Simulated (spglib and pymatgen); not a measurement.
## K₂HfF₆: a form to analyse

```cif
data_F12Hf2K4
_chemical_formula_sum 'K4 Hf2 F12'
_space_group_name_H-M_alt 'P4/mnc'
_space_group_IT_number 128
_space_group_name_Hall '-P 4 2n'
_cell_length_a 6.06128
_cell_length_b 6.06128
_cell_length_c 8.87115
_cell_angle_alpha 90.000
_cell_angle_beta 90.000
_cell_angle_gamma 90.000
loop_
_atom_site_label
_atom_site_type_symbol
_atom_site_symmetry_multiplicity
_atom_site_Wyckoff_symbol
_atom_site_fract_x
_atom_site_fract_y
_atom_site_fract_z
_atom_site_occupancy
K1 K 4 d 0.00000 0.50000 0.25000 1
Hf1 Hf 2 a 0.00000 0.00000 0.00000 1
F1 F 8 h 0.29349 0.14541 0.00000 1
F2 F 4 e 0.00000 0.00000 0.22452 1
```

**Question.** Which lines does a powder of this crystal give with Cu Kα radiation (λ = 1.54184 Å)?

**Answer.** Simulated powder pattern, Cu Kα, λ = 1.54184 Å (kinematic, ideal powder, no thermal factors, no anomalous dispersion; the 30 strongest lines at most, above 1 %, up to 2θ = 90°):

| 2θ (°) | d (Å) | I/Imax (%) | hkl |
|---|---|---|---|
| 17.72 | 5.005 | 100 | (101) |
| 20.02 | 4.436 | 8.8 | (002) |
| 20.72 | 4.286 | 13 | (110) |
| 28.97 | 3.082 | 34 | (112) |
| 29.47 | 3.031 | 25 | (200) |
| 33.73 | 2.658 | 16 | (103) |
| 34.60 | 2.592 | 28 | (211) |
| 40.68 | 2.218 | 11 | (004) |
| 42.17 | 2.143 | 14 | (220) |
| 45.39 | 1.998 | 10 | (213) |
| 46.08 | 1.970 | 7.2 | (301) |
| 47.43 | 1.917 | 5.6 | (310) |
| 51.03 | 1.790 | 10.0 | (204) |
| 51.97 | 1.759 | 19 | (312) |
| 53.84 | 1.703 | 6.7 | (105) |
| 55.65 | 1.652 | 11 | (321) |
| 60.03 | 1.541 | 8.8 | (224) |
| 61.16 | 1.515 | 3.6 | (400) |
| 62.57 | 1.485 | 6.5 | (215) |
| 63.67 | 1.461 | 5.9 | (323) |
| 64.22 | 1.450 | 11 | (411)+(314) |
| 66.95 | 1.398 | 3.7 | (116) |
| 69.33 | 1.355 | 6.1 | (420) |
| 71.70 | 1.316 | 4.1 | (413) |
| 76.07 | 1.251 | 3.6 | (404) |
| 78.36 | 1.220 | 4.6 | (325) |
| 79.86 | 1.201 | 3.8 | (431)+(501) |
| 82.37 | 1.171 | 5.5 | (316) |
| 83.61 | 1.156 | 6.9 | (424) |
| 85.85 | 1.132 | 3.6 | (415) |

Coordinates from mp-8590 of the Materials Project (computed, not measured). Worked out with spglib and pymatgen to 0.01 Å.
